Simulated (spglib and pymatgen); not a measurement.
## Sc2Co3Si in P6₃/mmc

Space group P6₃/mmc (No. 194); a = b = 4.991 Å, c = 7.403 Å, α = β = 90.00°, γ = 120.00°

```
atom  site  symmetry       x       y       z
----  ----  --------  ------  ------  ------
Sc      4f       3m.  0.6667  0.3333  0.0607
Co      6h       mm2  0.1704  0.3408  0.2500
Si      2a      -3m.  0.0000  0.0000  0.0000
```

Problem. How many optical modes are there at Γ, of which symmetry, and which show in IR and Raman spectra?

Solution. Point group 6/mmm, 12 atoms in the primitive cell, 36 modes. Γ = 2A1g + A2g + 2B1g + 2E1g + 3E2g + 3A2u + B1u + 3B2u + 4E1u + 3E2u. Acoustic: A2u + E1u. IR active: 2A2u + 3E1u. Raman active: 2A1g + 2E1g + 3E2g. Silent: A2g + 2B1g + B1u + 3B2u + 3E2u. (Labels as in phonopy's character tables, standard setting.)

The structure is the DFT-relaxed one (GGA, GGA+U or r2SCAN) of Materials Project entry mp-27319. (spglib and pymatgen; tolerance 0.01 Å.)
